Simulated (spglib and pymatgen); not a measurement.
# Rb₂FeF₄: one structure

Space group I4/mmm (No. 139); a = b = 4.229 Å, c = 13.461 Å, α = β = γ = 90.00°

```csv
atom,site,symmetry,x,y,z
Rb,4e,4mm,0.0000,0.0000,0.3564
Fe,2a,4/mmm,0.0000,0.0000,0.0000
F,4e,4mm,0.0000,0.0000,0.1487
F,4c,mmm.,0.0000,0.5000,0.0000
```

Q: Treat the ions as point charges Rb +1, Fe +2, F -1: what are the Madelung potentials and the lattice sum per formula unit?

A: Ewald energy -51.78 eV per Rb2FeF4 (-4996 kJ/mol). Potentials: Rb (4e) -9.06 V, Fe (2a) -21.40 V, F (4e) 10.07 V, F (4c) 11.25 V (zero of potential: the cell average). This is the point-charge term alone, without repulsion, polarisation or covalency.

Coordinates from mp-1206640 of the Materials Project (computed, not measured). By spglib and pymatgen, symprec 0.01 Å.
